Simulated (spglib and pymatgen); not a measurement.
Rb3IO in P6₃/mmc

Space group P6₃/mmc (No. 194); a = b = 7.9013 Å, c = 19.7139 Å, α = β = 90.00°, γ = 120.00°

```
atom  site  symmetry       x       y       z
----  ----  --------  ------  ------  ------
Rb     12k       .m.  0.3318  0.1659  0.0812
Rb      6h       mm2  0.5183  0.0366  0.2500
I       4f       3m.  0.3333  0.6667  0.0877
I       2b      -6m2  0.0000  0.0000  0.2500
O       4f       3m.  0.6667  0.3333  0.1592
O       2a      -3m.  0.0000  0.0000  0.0000
```

Question: What layers does a cut along (100) meet, and what is the surface unit cell?

Answer: Surface mesh 7.901 Å × 19.714 Å, angle 90.0°, area 155.77 Å². The stacking repeats (up to a lateral shift) every 6.843 Å. Layers (atoms within 0.1 Å grouped), per mesh:

| layer | height (Å) | atoms | gap to next (Å) |
|---|---|---|---|
| 1 | 0.00 | Rb4 | 0.88 |
| 2 | 0.88 | Rb | 0.25 |
| 3 | 1.14 | I2 O2 | 0.25 |
| 4 | 1.39 | Rb | 0.88 |
| 5 | 2.27 | Rb4 | 1.14 |
| 6 | 3.41 | Rb2 I2 O2 | 1.02 |
| 7 | 4.43 | Rb2 | 0.25 |
| 8 | 4.68 | Rb2 | 1.02 |
| 9 | 5.70 | I2 O2 Rb2 | 1.14 |

Structure: Materials Project mp-29019, relaxed with DFT. Analysis: spglib and pymatgen, 0.01 Å.
